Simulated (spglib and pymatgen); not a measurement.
Ba₂LaTaO₆: one structure

```cif
data_Ba4La2O12Ta2
_chemical_formula_sum 'Ba4 La2 Ta2 O12'
_space_group_name_H-M_alt 'P21/c'
_space_group_IT_number 14
_space_group_name_Hall '-P 2ybc'
_cell_length_a 6.15037
_cell_length_b 6.09157
_cell_length_c 10.53575
_cell_angle_alpha 90.000
_cell_angle_beta 125.197
_cell_angle_gamma 90.000
loop_
_space_group_symop_operation_xyz
  'x, y, z'
  '-x, -y, -z'
  '-x, y+1/2, -z+1/2'
  'x, -y+1/2, z+1/2'
loop_
_atom_site_label
_atom_site_type_symbol
_atom_site_symmetry_multiplicity
_atom_site_Wyckoff_symbol
_atom_site_fract_x
_atom_site_fract_y
_atom_site_fract_z
_atom_site_occupancy
Ba1 Ba 4 e 0.74278 0.49084 0.24833 1
La1 La 2 c 0.00000 0.00000 0.50000 1
Ta1 Ta 2 b 0.50000 0.50000 0.50000 1
O1 O 4 e 0.20592 0.50577 0.27326 1
O2 O 4 e 0.32344 0.75710 0.03677 1
O3 O 4 e 0.29862 0.21837 0.03623 1
```

Question: Which lines does a powder of this crystal give with Cu Kα radiation (λ = 1.54184 Å)?

Answer: Simulated powder pattern, Cu Kα, λ = 1.54184 Å (kinematic, ideal powder, no thermal factors, no anomalous dispersion; the 30 strongest lines at most, above 1 %, up to 2θ = 90°):

```csv
2θ (°),d (Å),I/Imax (%),hkl
20.52,4.328,5.6,(-1 1 1)
29.04,3.075,48,(-2 0 2)
29.17,3.062,100,(111)
29.32,3.046,49,(020)
29.36,3.042,99,(-1 1 3)
41.74,2.164,54,(-2 2 2)
41.98,2.152,26,(004)
51.43,1.777,21,(-3 1 1)
51.61,1.771,12,(202)
51.79,1.765,23,(-3 1 5)
51.91,1.762,19,(131)
52.03,1.758,42,(024)+(-1 3 3)
52.09,1.756,9.6,(-2 0 6)
60.19,1.538,8.1,(-4 0 4)
60.47,1.531,16,(222)
60.82,1.523,8.6,(040)
60.90,1.521,16,(-2 2 6)
68.34,1.373,8.5,(-4 2 4)
68.46,1.371,9.6,(-3 3 1)
68.76,1.365,9.5,(-3 3 5)
68.79,1.365,18,(115)+(-2 4 2)
69.09,1.359,9.2,(-1 1 7)
76.65,1.243,8.1,(044)
82.98,1.164,6.1,(-5 1 3)
83.17,1.162,6.0,(420)
83.39,1.159,5.3,(313)
83.45,1.158,6.2,(-5 1 7)
83.77,1.155,5.9,(242)
84.01,1.152,5.4,(151)
84.23,1.150,12,(-3 1 9)+(-1 3 7)
```

Coordinates from mp-557713 of the Materials Project (computed, not measured). (spglib and pymatgen; tolerance 0.01 Å.)
